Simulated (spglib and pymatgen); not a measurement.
Yb3(SiNi3)2 structure problem

Space group Im-3m (No. 229); a = b = c = 8.699 Å, α = β = γ = 90.00°

| atom | site | symmetry | x | y | z |
|---|---|---|---|---|---|
| Yb | 12e | 4m.m | 0.0000 | 0.0000 | 0.2986 |
| Si | 8c | .-3m | 0.2500 | 0.2500 | 0.2500 |
| Ni | 24h | m.m2 | 0.0000 | 0.3264 | 0.3264 |

### Question
Which lines does a powder of this crystal give with Cu Kα1 radiation (λ = 1.54056 Å)?

### Answer
Simulated powder pattern, Cu Kα1, λ = 1.54056 Å (kinematic, ideal powder, no thermal factors, no anomalous dispersion; the 30 strongest lines at most, above 1 %, up to 2θ = 90°):

| 2θ (°) | I/Imax (%) | hkl |
|---|---|---|
| 14.39 | 1.8 | (110) |
| 20.40 | 7.7 | (200) |
| 25.05 | 28 | (211) |
| 29.01 | 11 | (220) |
| 32.52 | 48 | (310) |
| 35.73 | 22 | (222) |
| 38.70 | 20 | (321) |
| 41.49 | 22 | (400) |
| 44.13 | 100 | (330)+(411) |
| 49.08 | 2.8 | (332) |
| 51.42 | 1.2 | (422) |
| 53.68 | 5.4 | (510)+(431) |
| 58.03 | 16 | (521) |
| 60.12 | 4.5 | (440) |
| 62.17 | 16 | (433)+(530) |
| 64.19 | 12 | (600)+(442) |
| 66.17 | 16 | (532)+(611) |
| 68.12 | 1.0 | (620) |
| 70.04 | 1.0 | (541) |
| 71.94 | 10 | (622) |
| 73.82 | 2.4 | (631) |
| 75.69 | 1.5 | (444) |
| 77.53 | 5.0 | (710)+(550) |
| 79.37 | 3.6 | (640) |
| 81.19 | 28 | (633)+(552) |
| 84.81 | 13 | (730) |
| 88.41 | 6.6 | (651)+(732) |

Structure: Materials Project mp-1191851, relaxed with DFT. Worked out with spglib and pymatgen to 0.01 Å.
